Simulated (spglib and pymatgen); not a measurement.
# ErInCu structure problem

The cell below is in an arbitrary setting: basis, origin, orientation and order of atoms are not standard.

```
CELL_PARAMETERS angstrom
     -3.64755     1.25677    -0.50403
      2.89054    -0.53004     7.79440
     -1.14812     6.89729    -4.52747
ATOMIC_POSITIONS crystal
  Cu 0.96396 0.63052 0.82443
  Cu 0.79729 0.29718 0.15776
  Cu 0.13063 0.96385 0.49109
  Er 0.37429 0.63052 0.41410
  Er 0.55363 0.22019 0.82443
  Er 0.96396 0.04085 0.23476
  In 0.46396 0.37583 0.56974
  In 0.71865 0.88521 0.82443
  In 0.20927 0.63052 0.07912
```

**Question.** Find the space group, the conventional cell and the occupied Wyckoff positions.

**Answer.** Hexagonal, point group -6m2, Pearson symbol hP9; the primitive cell holds 9 atoms. Sites, in one of the equivalent choices of origin:

Space group P-62m (No. 189); a = 7.3655 Å, b = 7.3655 Å, c = 3.8908 Å, α = 90.00°, β = 90.00°, γ = 120.00°

```csv
atom,site,symmetry,x,y,z
Er,3g,m2m,0.4103,0.4103,0.5000
In,3f,m2m,0.0000,0.2547,0.0000
Cu,2c,-6..,0.3333,0.6667,0.0000
Cu,1b,-62m,0.0000,0.0000,0.5000
```

Structure: Materials Project mp-3950, relaxed with DFT. Worked out with spglib and pymatgen to 0.01 Å.
